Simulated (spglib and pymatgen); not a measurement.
CaMnF6: a form to analyse

```cif
data_Ca3F18Mn3
_chemical_formula_sum 'Ca3 Mn3 F18'
_space_group_name_H-M_alt 'R-3 :H'
_space_group_IT_number 148
_space_group_name_Hall '-R 3'
_cell_length_a 5.24119
_cell_length_b 5.24119
_cell_length_c 14.02314
_cell_angle_alpha 90.000
_cell_angle_beta 90.000
_cell_angle_gamma 120.000
loop_
_atom_site_label
_atom_site_type_symbol
_atom_site_symmetry_multiplicity
_atom_site_Wyckoff_symbol
_atom_site_fract_x
_atom_site_fract_y
_atom_site_fract_z
_atom_site_occupancy
Ca1 Ca 3 b 0.00000 0.00000 0.50000 1
Mn1 Mn 3 a 0.00000 0.00000 0.00000 1
F1 F 18 f 0.00848 0.28594 0.07472 1
```

With the formal charges Ca +2, Mn +4, F -1, give the electrostatic site potentials and the Ewald energy per formula unit.

Ewald energy -140.94 eV per CaMnF6 (-13599 kJ/mol). Potentials: Ca (3b) -19.68 V, Mn (3a) -39.75 V, F (18f) 13.92 V (zero of potential: the cell average). This is the point-charge term alone, without repulsion, polarisation or covalency.

Structure: Materials Project mp-1387972, relaxed with DFT. Worked out with spglib and pymatgen to 0.01 Å.
